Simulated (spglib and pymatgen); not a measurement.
## Sm(BOs)$_{4}$ in P4₂/n

Space group P4₂/n, origin choice 1 (No. 86); a = b = 7.5944 Å, c = 4.0188 Å, α = β = γ = 90.00°

| atom | site | symmetry | x | y | z |
|---|---|---|---|---|---|
| Sm | 2a | -4.. | 0.0000 | 0.0000 | 0.0000 |
| B | 8g | 1 | 0.3350 | 0.2171 | 0.1121 |
| Os | 8g | 1 | 0.6071 | 0.1460 | 0.1131 |

The cell is strained by -2 % along [001]; perpendicular directions and fractional coordinates are kept.

What space group results, and how do the sites split?

Tetragonal, point group 4/m (order 8, from 8), Pearson symbol tP18. (No energy is implied.) Sites in one of the equivalent settings:

Space group P4₂/n, origin choice 1 (No. 86); a = b = 7.594 Å, c = 3.938 Å, α = β = γ = 90.00°

```
atom  site  symmetry       x       y       z
----  ----  --------  ------  ------  ------
Sm      2a      -4..  0.0000  0.0000  0.0000
B       8g         1  0.3350  0.2171  0.1121
Os      8g         1  0.6071  0.1460  0.1131
```

Coordinates from mp-1189226 of the Materials Project (computed, not measured). By spglib and pymatgen, symprec 0.01 Å.
